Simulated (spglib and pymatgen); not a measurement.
Given:

```cif
data_Cr2FeNaO8
_chemical_formula_sum 'Na1 Cr2 Fe1 O8'
_space_group_name_H-M_alt 'P 1'
_space_group_IT_number 1
_cell_length_a 5.05250
_cell_length_b 5.05250
_cell_length_c 7.17575
_cell_angle_alpha 92.023
_cell_angle_beta 92.023
_cell_angle_gamma 65.861
loop_
_space_group_symop_operation_xyz
  'x, y, z'
loop_
_atom_site_label
_atom_site_type_symbol
_atom_site_fract_x
_atom_site_fract_y
_atom_site_fract_z
_atom_site_occupancy
Na1 Na 0.00000 0.00000 0.50000 1
Cr1 Cr 0.63182 0.63182 0.78846 1
Cr2 Cr 0.36818 0.36818 0.21154 1
Fe1 Fe 0.00000 0.00000 0.00000 1
O1 O 0.70691 0.70691 0.58559 1
O2 O 0.29309 0.29309 0.41441 1
O3 O 0.77376 0.26304 0.80503 1
O4 O 0.22624 0.73696 0.19497 1
O5 O 0.73696 0.22624 0.19497 1
O6 O 0.26304 0.77376 0.80503 1
O7 O 0.77320 0.77320 0.95492 1
O8 O 0.22680 0.22680 0.04508 1
```

Task: Reduce this cell to its standard setting and name the space group.

Result: Monoclinic, point group 2/m, Pearson symbol mS24; the primitive cell holds 12 atoms. Sites, in one of the equivalent choices of origin:

Space group C2/m (No. 12); a = 8.4815 Å, b = 5.4933 Å, c = 7.1757 Å, α = 90.00°, β = 92.41°, γ = 90.00°

```csv
atom,site,symmetry,x,y,z
Na,2c,2/m,0.5000,0.5000,0.5000
Cr,4i,m,0.3682,0.0000,0.2115
Fe,2a,2/m,0.0000,0.0000,0.0000
O,4i,m,0.2931,0.0000,0.4144
O,8j,1,0.4816,0.2554,0.1950
O,4i,m,0.2268,0.0000,0.0451
```

Structure: Materials Project mp-1210261, relaxed with DFT. (spglib and pymatgen; tolerance 0.01 Å.)
